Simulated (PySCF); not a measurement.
Gas-phase reaction: GeF4 + 4 F + Ge3H8 → 4 GeH2F2

Energies from PySCF, thermal terms from the rigid-rotor harmonic-oscillator model, ideal gas at 1 bar. † marks an energy on the PBE0/def2-TZVP geometry and frequencies. Open shells (unrestricted): F (multiplicity 2); the rest are closed-shell singlets. Spin-orbit splitting is ignored; it lowers the true energy and changes the entropy of F. Ge: all electrons, no relativistic terms. GeH2F2: computed as isolated molecules; such fragments, hydroxides, amides, oligomers or adducts are transient or little studied in the gas.

PBE0/def2-QZVP† gives ΔH°(298 K) = -1530 kJ.

Q: What do BLYP/def2-TZVP†, LDA/def2-TZVP†, r2SCAN/def2-TZVP† give?

A: BLYP/def2-TZVP†: -1612 kJ; LDA/def2-TZVP†: -1846 kJ; r2SCAN/def2-TZVP†: -1557 kJ. For scale, ΔH°(298 K) is -1530 kJ at this level, -1566 kJ at ωB97M-V/def2-TZVP†, and runs from -1846 to -1041 kJ over the 18 levels computed.
